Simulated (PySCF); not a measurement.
Gas-phase reaction: Br₂ + H₂O₂ ⇌ 2 HOBr

Method: PySCF energies plus ideal-gas RRHO corrections (1 bar). † marks an energy on the PBE0/def2-TZVP geometry and frequencies; other levels use their own. MP2 and CCSD(T) freeze the core. All species are closed-shell singlets. Br: all electrons, no relativistic terms. MP2 isn't extrapolated to the basis-set limit. CCSD(T) isn't extrapolated to the basis-set limit.

```
level               ΔH°(298 K), kJ
------------------  --------------
CCSD(T)/def2-SVP†                1
HF/def2-TZVP†                  -11
MP2/def2-TZVPP†                  …
PBE/def2-SVP                    -5
r2SCAN/def2-TZVP†                …
LDA/def2-TZVP†                   …
ωB97X-V/def2-TZVP†             -18
```

Question: What belongs in the gaps?

Answer: 
- MP2/def2-TZVPP†, ΔH°(298 K), kJ: -33
- r2SCAN/def2-TZVP†, ΔH°(298 K), kJ: -19
- LDA/def2-TZVP†, ΔH°(298 K), kJ: -19
